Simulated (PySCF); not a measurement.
Gas-phase reaction: SnF4 + SnF2 + H2 = 2 SnHF3

Computed with PySCF and rigid-rotor harmonic-oscillator thermochemistry at 1 bar. † marks an energy on the PBE0/def2-TZVP geometry and frequencies; other levels use their own. CCSD(T) freezes the core. All species are closed-shell singlets. B3LYP is the form with VWN-RPA correlation. Sn: scalar-relativistic def2 core potential, no spin-orbit coupling. SnHF3: computed as isolated molecules; such fragments, hydroxides, amides, oligomers or adducts are transient or little studied in the gas. CCSD(T) isn't extrapolated to the basis-set limit.

B3LYP/def2-TZVP† gives ΔH°(298 K) = 37 kJ.

Question: What do CCSD(T)/def2-TZVPP†, PBE0/def2-TZVP, CCSD(T)/def2-SVP† give?

Answer: CCSD(T)/def2-TZVPP†: 7 kJ; PBE0/def2-TZVP: 11 kJ; CCSD(T)/def2-SVP†: 0 kJ. For scale, ΔH°(298 K) is 37 kJ at this level, 12 kJ at ωB97M-V/def2-TZVP†, and runs from -5 to 150 kJ over the 18 levels computed.
